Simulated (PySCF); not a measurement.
Gas-phase reaction: WO₂Cl₂ + F₂O ⇌ WO₃ + 2 ClF

Energies from PySCF, thermal terms from the rigid-rotor harmonic-oscillator model, ideal gas at 1 bar. † marks an energy on the PBE0/def2-TZVP geometry and frequencies. MP2 and CCSD(T) freeze the core. All species are closed-shell singlets. B3LYP is the form with VWN-RPA correlation. W: scalar-relativistic def2 core potential, no spin-orbit coupling. MP2 isn't extrapolated to the basis-set limit; its ΔH°(298 K) is 190.8 kJ in def2-SVP and 179.9 kJ in def2-TZVPP. CCSD(T) isn't extrapolated to the basis-set limit; its ΔH°(298 K) is 209.5 kJ in def2-SVP and 195.7 kJ in def2-TZVPP. The harmonic model lacks anharmonicity and excited electronic states, which grow with temperature; levels with a mode under 35 cm⁻¹ are left out. Soft modes under 120 cm⁻¹ make the harmonic entropy rough for WO₂Cl₂. Warning, large T1 diagnostic: WO₂Cl₂, WO₃ (CCSD(T)/def2-SVP†).

ΔH° and ΔS° at 298 K: B3LYP/def2-TZVP† 181 kJ, 134 J/K; CCSD(T)/def2-SVP† 209 kJ, 134 J/K; MP2/def2-TZVPP† 180 kJ, 134 J/K; PBE0/def2-QZVP† 199 kJ, 134 J/K.

With the heat capacities included, give log10 K (1 bar) at 500, 800, 1400, 1600, 2000 K from B3LYP/def2-TZVP†, CCSD(T)/def2-SVP†, MP2/def2-TZVPP†, PBE0/def2-QZVP†.


```csv
T (K),B3LYP/def2-TZVP†,CCSD(T)/def2-SVP†,MP2/def2-TZVPP†,PBE0/def2-QZVP†
500,-12.0,-14.9,-11.8,-13.8
800,-5.0,-6.8,-4.9,-6.1
1400,0.0,-1.1,0.0,-0.7
1600,0.8,-0.2,0.8,0.2
2000,1.9,1.1,1.9,1.4
```
